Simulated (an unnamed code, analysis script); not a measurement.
# ThCo5: magnetic anisotropy by several levels, part 2 of 2

Which way do the moments of ThCo5 point, and how firm is the answer?

unnamed code; PBE, PAW set soft_2.

So far. Step 4 (Collinear start 3: ferri ++---): It ends ferromagnetic on the main sites, with smaller opposed moments on others, with 1.46 μB on the largest site. Step 6 (The same state on a denser mesh): The run ends ferromagnetic on the main sites, with smaller opposed moments on others, with a net moment of 6.35 μB a cell.

## (7) Moments along [001], mesh 7×7×7

Level of this step: unnamed-code DFT on spinors with self-consistent spin-orbit coupling, moments typed along an axis; PBE, PAW default (unnamed code).

Spin–orbit coupling ties the moments to the lattice. One self-consistent run is made for each direction, alike in all else, and the energies are subtracted.

Contents of input.yaml:

```yaml
crystal:
  lattice:
    - [4.999, 0.0, 0.0]
    - [-2.4995, 4.3292609935, 0.0]
    - [0.0, 0.0, 4.0015]
  atoms:
    - { symbol: Th, position: [0.0, 0.0, 0.0] }
    - { symbol: Co, position: [0.5, 0.0, 0.5], spin: 1.47, spin_axis: [0.0, 0.0, 1.0] }
    - { symbol: Co, position: [0.5, 0.5, 0.5], spin: 1.47, spin_axis: [0.0, 0.0, 1.0] }
    - { symbol: Co, position: [0.0, 0.5, 0.5], spin: 1.47, spin_axis: [0.0, 0.0, 1.0] }
    - { symbol: Co, position: [0.3333333333, 0.6666666667, 0.0], spin: 1.36, spin_axis: [0.0, 0.0, 1.0] }
    - { symbol: Co, position: [0.6666666667, 0.3333333333, 0.0], spin: 1.36, spin_axis: [0.0, 0.0, 1.0] }
kpoints:
  mp_grid: { grid: [7, 7, 7] }
hamiltonian:
  xc: pbe
scf:
  occupations: { method: fermi_dirac, width: 0.03 }
  max_iter: 120
  convergence: { dr2_threshold: 1.0e-08 }
  lower_state_search: "off"
basis:
  ecutwfc: 420.0
magnetization:
  noncollinear: true
  spin_orbit: true
output:
  hubbard: { sites: [{ species: Co, l: d }] }
checkpoint:
  read: start
  write: ck
  compress: false
  write_wavefunctions: false
  write_every: 100000
```

Command:

```bash
$ dft run input.yaml --threads 1 --pin off --max-ram 2048MiB --backend cpu --events-out ev --progress --plain --runs-dir out
```

Numbers of over 12 decimals in the logs are rounded to 6 here.

Log:

```text
Warning: checkpoint.read: spin treatment differs: saved collinear, current noncollinear; the saved charge density seeds this run and the saved magnetisation is carried along the axis that this deck's starting moments share; the saved density holds an absolute magnetisation of 8.0e0 μB; saved orbitals and DFT+U occupations are not carried; the saved PAW projector densities are carried along that axis
Th: projections on atomic orbitals take those of the free atom [Xe 4f14 5d10] 5f0 6s2 6p6 6d2 7s2, of charge +0.00 (hamiltonian.pseudopotentials.projection_atoms); the dataset's partial waves leave at most 4.1e-5 of an orbital's norm unspanned inside its sphere
[...]
Crystal: 6 atoms, lattice volume = 86.600 Å³
Basis set: ecut = 420 eV, 1687 PW (Γ)
Bands: 118, of which v1, the nominal top of the filled ones, is band 97 counted from 1 (96 counted from 0)
Symmetry: 12 space group operations + 12 with time reversal
[...]
k-points: 32 of 343 (time reversal used)
Projection manifold: j_resolved (fully-relativistic pseudo-atomic orbitals)
[...]
SCF iter   1: F=—  HF=-38939.877479 eV  |F-HF|=—  |Δ(HF+E_count)|=         —  Δρ=8.98e-3  dr2=3.96e-2  dr2_m=9.79e-4  ethr=4.73e-5  |M|=6.35e0 ∫|m|=7.96e0 μB  |m|>n=0.0e0 m-floor=0.0e0 τ_xc=3.2e-15 mc-row=0.0e0  β_m=0.30  ⟨swp⟩=2.2  Hψ=23101  notcnv=0
[...]
spin=Noncollinear: Kerker preconditioning applied to the charge; magnetization (m_x, m_y, m_z) channels mix plain (no charge-response kernel on spin).
SCF iter   2: F=—  HF=-38939.875779 eV  |F-HF|=—  |Δ(HF+E_count)|=   1.70e-3  Δρ=7.48e-3  dr2=2.96e-2  dr2_m=3.93e-4  ethr=4.08e-5  |M|=6.35e0 ∫|m|=7.96e0 μB  |m|>n=0.0e0 m-floor=0.0e0 τ_xc=1.1e-3 mc-row=0.0e0  β_m=0.57  ⟨swp⟩=2.0  Hψ=4353  notcnv=0
[...]
SCF iter  11: F=-38939.868789 eV  HF=-38939.868789 eV  |F-HF|=4.10e-9  |Δ(HF+E_count)|=   3.67e-9  Δρ=4.04e-6  dr2=7.92e-9  dr2_m=3.56e-10  ethr=1.03e-11  |M|=6.36e0 ∫|m|=7.95e0 μB  |m|>n=0.0e0 m-floor=0.0e0 τ_xc=5.5e-3 mc-row=0.0e0  ⟨swp⟩=2.8  Hψ=7579  notcnv=0
the search or the solves at the SCF's close seem to have found levels that the self-consistency loop had missed (the run counts 1). By its estimate they hold under 1e-12 electrons; where the run keeps them, the occupations were computed again with them
SCF 1 converged in 11 iterations: F = -38939.868789 eV  dr2 = 7.92e-9
[...]
SCF converged after 11 iterations
Magnetization: |M| = 6.3578 μB,  M = (-0.0000, +0.0000, +6.3578) μB
Absolute magnetization: 7.9541 μB (∫|m|, with the PAW one-centre terms)
  site 0: m = (-0.0000, -0.0000, -0.1987) μB, |m| = 0.1987 μB  (R = 1.19 Å)
  site 1: m = (-0.0000, +0.0000, +1.4770) μB, |m| = 1.4770 μB  (R = 1.02 Å)
  site 2: m = (+0.0000, -0.0000, +1.4770) μB, |m| = 1.4770 μB  (R = 1.02 Å)
  site 3: m = (-0.0000, +0.0000, +1.4770) μB, |m| = 1.4770 μB  (R = 1.02 Å)
  site 4: m = (+0.0000, +0.0000, +1.3520) μB, |m| = 1.3520 μB  (R = 1.02 Å)
  site 5: m = (+0.0000, -0.0000, +1.3520) μB, |m| = 1.3520 μB  (R = 1.02 Å)
Free energy (F): -38939.868789 eV
[...]
Internal energy: -38939.845129 eV  (E = F + TS)
E sigma→0 (E₀):  -38939.856959 eV
Entropy (-TS):   -0.023660 eV (-3.943 meV/atom)
Fermi energy:    17.372711 eV
[...]
--- Band table (eV; the first three rows and the last of 32) ---
  k-point 0: bands = [... 93 lower, 17.3124, 17.3780, 17.4903, 17.5124, 17.5552, 17.9922, 18.2838, 18.3496, ... 17 higher]
  k-point 1: bands = [... 93 lower, 17.2879, 17.4295, 17.4550, 17.5048, 17.5523, 17.6321, 17.7727, 18.0016, ... 17 higher]
  k-point 2: bands = [... 93 lower, 17.2340, 17.3320, 17.3679, 17.3795, 17.4915, 17.4934, 17.5007, 17.5535, ... 17 higher]
  k-point 31: bands = [... 93 lower, 16.8919, 17.0252, 17.0817, 17.3421, 17.4498, 17.5383, 17.6132, 17.7940, ... 17 higher]
--- Occupation matrices: 5 shells (Löwdin-built; ε = 2.00e-2, provisional) ---
  Co1 d_3D: site group D2h (mmm)
  Co1 d_3D spinor Tr n = 7.8327  λ = 0.553 0.608 0.654 0.654 0.695 0.914 0.920 0.933 0.948 0.954  [x2-y2 0.64 E1/2g(1.00) | xz 0.87 E1/2g(1.00) | 2× yz 0.44 E1/2g(1.00) | z2 0.62 E1/2g(1.00) | 5× xz 0.20 E1/2g(1.00)]
  Co2 d_3D: site group D2h (mmm)
  Co2 d_3D spinor Tr n = 7.8327  λ = 0.553 0.608 0.654 0.654 0.695 0.914 0.920 0.933 0.948 0.954  [xy 0.50 E1/2g(1.00) | yz 0.68 E1/2g(1.00) | 2× xz 0.34 E1/2g(1.00) | z2 0.62 E1/2g(1.00) | 5× yz 0.20 E1/2g(1.00)]
  Co3 d_3D: site group D2h (mmm)
[...]
Co4 d_3D: site group D3h (-6m2)
  Co4 d_3D spinor Tr n = 7.8715  λ = 0.607 0.622 0.639 0.651 0.732 0.916 0.920 0.920 0.932 0.932  [4× xz 0.25 E1/2(0.50) | x2-y2 0.50 E3/2(1.00) | 5× z2 0.20 E1/2(0.40)]
  Co5 d_3D: site group D3h (-6m2)
[...]
Tr n, λ and their labels are of the run-group-symmetrised matrices; stabiliser: 24 of 48 elements of G0×{1,Θ} (closed), max defect 4.9e-15 at τ = 4.2e-3
```

Run time: 2.3 min. Hardware: 1 thread of Arm Neoverse V2, shared host; peak memory 1.1 GiB.

It ends ferromagnetic, with 1.48 μB on the largest site. The orbital moment of Co no. 2 has a size of 0.13 μB.

Orbital moment of the d or f shell by atom:

```csv
atom,x (μB),y (μB),z (μB),size
Co2,0.000,0.000,0.132,0.132
Co3,0.000,0.000,0.132,0.132
Co4,0.000,0.000,0.132,0.132
Co5,0.000,0.000,0.153,0.153
Co6,0.000,0.000,0.153,0.153
```

## (8) Moments along [100], mesh 7×7×7

input.yaml, the sections that differ from step 7:

```yaml
crystal:
  lattice:
    - [4.999, 0.0, 0.0]
    - [-2.4995, 4.3292609935, 0.0]
    - [0.0, 0.0, 4.0015]
  atoms:
    - { symbol: Th, position: [0.0, 0.0, 0.0] }
    - { symbol: Co, position: [0.5, 0.0, 0.5], spin: 1.47, spin_axis: [1.0, 0.0, 0.0] }
    - { symbol: Co, position: [0.5, 0.5, 0.5], spin: 1.47, spin_axis: [1.0, 0.0, 0.0] }
    - { symbol: Co, position: [0.0, 0.5, 0.5], spin: 1.47, spin_axis: [1.0, 0.0, 0.0] }
    - { symbol: Co, position: [0.3333333333, 0.6666666667, 0.0], spin: 1.36, spin_axis: [1.0, 0.0, 0.0] }
    - { symbol: Co, position: [0.6666666667, 0.3333333333, 0.0], spin: 1.36, spin_axis: [1.0, 0.0, 0.0] }
# kpoints, hamiltonian, scf, basis, magnetization, output, checkpoint: as in step 7
```

Log:

```text
[...]
Crystal: 6 atoms, lattice volume = 86.600 Å³
Basis set: ecut = 420 eV, 1687 PW (Γ)
Bands: 118, of which v1, the nominal top of the filled ones, is band 97 counted from 1 (96 counted from 0)
Symmetry: 4 space group operations + 4 with time reversal
[...]
k-points: 64 of 343 (time reversal used)
[...]
Co1 d_3D: site group D2h (mmm)
[...]
Co2 d_3D: site group D2h (mmm)
[...]
Co3 d_3D: site group D2h (mmm)
[...]
Co4 d_3D: site group D3h (-6m2)
  Co4 d_3D spinor Tr n = 7.8708  λ = 0.593 0.629 0.642 0.692 0.693 0.916 0.918 0.928 0.928 0.933  [z2 0.74 E1/2(0.88) | 2× xz 0.48 E1/2(0.52) | 2× xy 0.48 E5/2(0.56) | 5× z2 0.20 E3/2(0.42)]
  Co5 d_3D: site group D3h (-6m2)
[...]
[key lines of the parts left out:]
SCF converged after 18 iterations
Magnetization: |M| = 6.3603 μB,  M = (+6.3603, -0.0000, +0.0000) μB
Free energy (F): -38939.867184 eV
Fermi energy:    17.372865 eV
```

Elapsed: 7.6 min, on 1 thread; peak memory 1.4 GiB.

It ends ferromagnetic, with 1.48 μB on the largest site, 1.60 meV from the first direction. The orbital moment of Co no. 2 has a size of 0.094 μB.

## (9) Moments along [120], mesh 7×7×7

input.yaml, the sections that differ from step 8:

```yaml
crystal:
  lattice:
    - [4.999, 0.0, 0.0]
    - [-2.4995, 4.3292609935, 0.0]
    - [0.0, 0.0, 4.0015]
  atoms:
    - { symbol: Th, position: [0.0, 0.0, 0.0] }
    - { symbol: Co, position: [0.5, 0.0, 0.5], spin: 1.47, spin_axis: [0.0, 1.0, 0.0] }
    - { symbol: Co, position: [0.5, 0.5, 0.5], spin: 1.47, spin_axis: [0.0, 1.0, 0.0] }
    - { symbol: Co, position: [0.0, 0.5, 0.5], spin: 1.47, spin_axis: [0.0, 1.0, 0.0] }
    - { symbol: Co, position: [0.3333333333, 0.6666666667, 0.0], spin: 1.36, spin_axis: [0.0, 1.0, 0.0] }
    - { symbol: Co, position: [0.6666666667, 0.3333333333, 0.0], spin: 1.36, spin_axis: [0.0, 1.0, 0.0] }
# kpoints, hamiltonian, scf, basis, magnetization, output, checkpoint: as in step 8
```

Log:

```text
[...]
Crystal: 6 atoms, lattice volume = 86.600 Å³
Basis set: ecut = 420 eV, 1687 PW (Γ)
Bands: 118, of which v1, the nominal top of the filled ones, is band 97 counted from 1 (96 counted from 0)
Symmetry: 4 space group operations + 4 with time reversal
[...]
k-points: 64 of 343 (time reversal used)
[...]
Co1 d_3D: site group D2h (mmm)
[...]
Co2 d_3D: site group D2h (mmm)
[...]
Co3 d_3D: site group D2h (mmm)
[...]
Co4 d_3D: site group D3h (-6m2)
  Co4 d_3D spinor Tr n = 7.8708  λ = 0.593 0.629 0.642 0.692 0.692 0.916 0.918 0.928 0.928 0.933  [z2 0.74 E1/2(0.88) | 2× yz 0.48 E1/2(0.52) | 2× xy 0.48 E5/2(0.56) | 5× z2 0.20 E3/2(0.42)]
  Co5 d_3D: site group D3h (-6m2)
[...]
[key lines of the parts left out:]
SCF converged after 19 iterations
Magnetization: |M| = 6.3603 μB,  M = (+0.0000, +6.3603, -0.0000) μB
Free energy (F): -38939.867184 eV
Fermi energy:    17.372864 eV
```

The job ended after 7.7 min (1 thread; peak memory 1.4 GiB).

It ends ferromagnetic, with 1.48 μB on the largest site, 1.61 meV from the first direction. The orbital moment of Co no. 2 has a size of 0.14 μB.

## (10) Moments along [001], mesh 9×9×10

The anisotropy is a small difference of large sums over k, so the mesh is changed to 9×9×10.

input.yaml, the sections that differ from step 9:

```yaml
crystal:
  lattice:
    - [4.999, 0.0, 0.0]
    - [-2.4995, 4.3292609935, 0.0]
    - [0.0, 0.0, 4.0015]
  atoms:
    - { symbol: Th, position: [0.0, 0.0, 0.0] }
    - { symbol: Co, position: [0.5, 0.0, 0.5], spin: 1.47, spin_axis: [0.0, 0.0, 1.0] }
    - { symbol: Co, position: [0.5, 0.5, 0.5], spin: 1.47, spin_axis: [0.0, 0.0, 1.0] }
    - { symbol: Co, position: [0.0, 0.5, 0.5], spin: 1.47, spin_axis: [0.0, 0.0, 1.0] }
    - { symbol: Co, position: [0.3333333333, 0.6666666667, 0.0], spin: 1.36, spin_axis: [0.0, 0.0, 1.0] }
    - { symbol: Co, position: [0.6666666667, 0.3333333333, 0.0], spin: 1.36, spin_axis: [0.0, 0.0, 1.0] }
kpoints:
  mp_grid: { grid: [9, 9, 10] }
# hamiltonian, scf, basis, magnetization, output, checkpoint: as in step 9
```

Log:

```text
[...]
Crystal: 6 atoms, lattice volume = 86.600 Å³
Basis set: ecut = 420 eV, 1687 PW (Γ)
Bands: 118, of which v1, the nominal top of the filled ones, is band 97 counted from 1 (96 counted from 0)
Symmetry: 12 space group operations + 12 with time reversal
[...]
k-points: 72 of 810 (time reversal used)
[...]
k-point 71: bands = [... 93 lower, 16.7075, 17.0284, 17.1237, 17.3429, 17.4792, 17.6016, 17.6838, 17.7113, ... 17 higher]
--- Occupation matrices: 5 shells (Löwdin-built; ε = 2.00e-2, provisional) ---
  Co1 d_3D: site group D2h (mmm)
[...]
Co2 d_3D: site group D2h (mmm)
[...]
Co3 d_3D: site group D2h (mmm)
[...]
Co4 d_3D: site group D3h (-6m2)
[...]
Co5 d_3D: site group D3h (-6m2)
[...]
[key lines of the parts left out:]
SCF converged after 11 iterations
Magnetization: |M| = 6.3567 μB,  M = (+0.0000, -0.0000, +6.3567) μB
Free energy (F): -38939.862143 eV
Fermi energy:    17.370866 eV
```

It took 5.4 min on 1 thread; peak memory 1.5 GiB.

It ends ferromagnetic, with 1.47 μB on the largest site. The orbital moment of Co no. 2 has a size of 0.13 μB.

The spin–orbit runs not shown (4) differ from those above in the direction alone.

## (11) A run with settings changed

A test of how the program answers to a changed input.

Changes to input.yaml since step 10:

```diff
@@ -13,3 +13,3 @@
 kpoints:
-  mp_grid: { grid: [9, 9, 10] }
+  mp_grid: { grid: [7, 7, 7] }
 hamiltonian:
@@ -18,3 +18,3 @@
   occupations: { method: fermi_dirac, width: 0.03 }
-  max_iter: 120
+  max_iter: 80
   convergence: { dr2_threshold: 1.0e-08 }
@@ -26,9 +26,4 @@
   spin_orbit: true
+  magnetic_field: 300
 output:
   hubbard: { sites: [{ species: Co, l: d }] }
-checkpoint:
-  read: start
-  write: ck
-  compress: false
-  write_wavefunctions: false
-  write_every: 100000
```

Command:

```bash
$ dft run input.yaml --threads 4 --pin off --max-ram 8192MiB --backend cpu --events-out ev --progress --plain --runs-dir out
```

Log:

```text
Error: inconsistent input (magnetization.magnetic_field, magnetization.noncollinear): is one number, which names no direction under noncollinear: true — type the three Cartesian components in T, for example [0, 0, 100]
```

Wall time 0.02 s (4 threads); peak memory 0.031 GiB.

The run ended with an error.

The program's message: “Error: inconsistent input (magnetization.magnetic_field, magnetization.noncollinear): is one number, which names no direction under noncollinear: true — type the three Cartesian components in T, for e …”

The change that led to it: magnetization = {"magnetic_field": 300}.

## (12) Side runs that gave no result

| changed | outcome |
| --- | --- |
| none (memory cap of the command) | refused or stopped by the program |
| scf.mixing | cut off at the time limit |

## (13) Analysis

Moments typed 45 degrees from [001] turned away from that direction in at least one run, so that direction is left out.

Directions (Cartesian, up to a sign that does not matter): [001] = (0, 0, 1); [100] = (1, 0, 0); [120] = (0, 1, 0).

Energies by direction:

| method | basis | mesh | smearing (eV) | E [001] (meV/cell) | E [100] (meV/cell) | E [120] (meV/cell) | cost of the runs that converged (core minutes) |
| --- | --- | --- | --- | --- | --- | --- | --- |
| self-consistent | PAW | 7x7x7 | 0.03 | 0 | 1.605 | 1.605 | 32.94 |
| self-consistent | PAW | 9x9x10 | 0.03 | 0 | 1.414 | 1.415 | 64.09 |

Atoms are numbered from 1 in the order of the input (the log counts from 0); those that repeat these sizes, with either sign, are left out. Spin and orbital moments of the d and f shells:

| method | basis | mesh | direction | atom | shell spin along it (μB) | orbital moment along it (μB) |
| --- | --- | --- | --- | --- | --- | --- |
| self-consistent | PAW | 7x7x7 | [001] | Co no. 2 | 1.498 | 0.1318 |
| self-consistent | PAW | 7x7x7 | [001] | Co no. 5 | 1.366 | 0.1531 |
| self-consistent | PAW | 7x7x7 | [100] | Co no. 2 | 1.497 | 0.0942 |
| self-consistent | PAW | 7x7x7 | [100] | Co no. 3 | 1.497 | 0.1318 |
| self-consistent | PAW | 7x7x7 | [100] | Co no. 5 | 1.367 | 0.0996 |
| self-consistent | PAW | 7x7x7 | [120] | Co no. 2 | 1.497 | 0.1446 |
| self-consistent | PAW | 7x7x7 | [120] | Co no. 3 | 1.497 | 0.1066 |
| self-consistent | PAW | 7x7x7 | [120] | Co no. 5 | 1.367 | 0.0996 |
| self-consistent | PAW | 9x9x10 | [001] | Co no. 2 | 1.494 | 0.1316 |
| self-consistent | PAW | 9x9x10 | [001] | Co no. 5 | 1.367 | 0.151 |
| self-consistent | PAW | 9x9x10 | [100] | Co no. 2 | 1.495 | 0.0938 |
| self-consistent | PAW | 9x9x10 | [100] | Co no. 3 | 1.494 | 0.1301 |
| self-consistent | PAW | 9x9x10 | [100] | Co no. 5 | 1.367 | 0.1002 |
| self-consistent | PAW | 9x9x10 | [120] | Co no. 2 | 1.494 | 0.1423 |
| self-consistent | PAW | 9x9x10 | [120] | Co no. 3 | 1.495 | 0.1058 |
| self-consistent | PAW | 9x9x10 | [120] | Co no. 5 | 1.367 | 0.1001 |

## (14) Outcome

```json
{
  "easy direction among those tried, spin–orbit part": "[001]",
  "hardest less easiest direction, mesh 9x9x10": "1.41 meV a cell of 6 atoms",
  "orbital moment of Co no. 2 along its axis, moments [001]": "0.132 μB"
}
```

**Reading.** The easy direction among those tried is [001], by 1.41 meV a cell against the hardest one tried, on the mesh 9x9x10. The meshes agree on the spin–orbit part's easy direction. E([100]) − E([001]) runs from 1.41 to 1.60 meV over the levels, while their cost spans 33 to 64 core minutes. On Co no. 2 the orbital moment's part along the typed axis, for moments [001], is parallel to the spin, 8.8 % of it; semilocal functionals tend to give orbital moments of 3d atoms too small. Only a few collinear orders of small cells were compared at the start, and the real order can be another. Magnetic dipole terms are not in these energies. Point dipoles of the size of the site spins, for a spherical sample, add 0.046 meV for «[100]» and 0.046 meV for «[120]» against «[001]», which leaves the lowest direction as it is. Energies are free energies at a smearing of 0.03 eV, and with partly filled levels differences shift, at times strongly, as the smearing goes to zero. In doubt: the program's search for lower states was switched off, so a lower magnetic state than those reached may exist.

[Logs and program files are shortened in this print: banners, set-up blocks, solver, clock and traceback lines can be left out without a mark of their own.]

[Logs are printed without paths, hosts, clocks, repeated set-up lines and the standing remarks that a program may print on its own settings, such as how far it seeks lower states.]

[Hosts, paths, dates, database ids (printed as entryN), source tags and the programs' standing remarks are cut or masked in the printed files.]
